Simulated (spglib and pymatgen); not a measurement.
Space group P6₃mc (No. 186); a = b = 9.1000 Å, c = 7.1312 Å, α = β = 90.00°, γ = 120.00°

```tsv
atom	site	symmetry	x	y	z
Na	6c	.m.	0.1477	0.2954	0.2852
Na	6c	.m.	0.5327	0.0654	0.1079
P	6c	.m.	0.3888	0.1944	0.3937
P	2b	3m.	0.3333	0.6667	0.3184
W	2b	3m.	0.6667	0.3333	0.4959
```

Generate every atomic position in the conventional cell.

22 atoms, in fractional coordinates:

```tsv
atom	x	y	z
Na	0.1477	0.2954	0.2852
Na	0.1477	0.8523	0.2852
Na	0.2954	0.1477	0.7852
Na	0.7046	0.8523	0.2852
Na	0.8523	0.1477	0.7852
Na	0.8523	0.7046	0.7852
Na	0.0654	0.5327	0.6079
Na	0.4673	0.5327	0.6079
Na	0.4673	0.9346	0.6079
Na	0.5327	0.0654	0.1079
Na	0.5327	0.4673	0.1079
Na	0.9346	0.4673	0.1079
P	0.1944	0.3888	0.8937
P	0.1944	0.8056	0.8937
P	0.3888	0.1944	0.3937
P	0.6112	0.8056	0.8937
P	0.8056	0.1944	0.3937
P	0.8056	0.6112	0.3937
P	0.3333	0.6667	0.3184
P	0.6667	0.3333	0.8184
W	0.3333	0.6667	0.9959
W	0.6667	0.3333	0.4959
```

Coordinates from mp-9007 of the Materials Project (computed, not measured). Analysis: spglib and pymatgen, 0.01 Å.
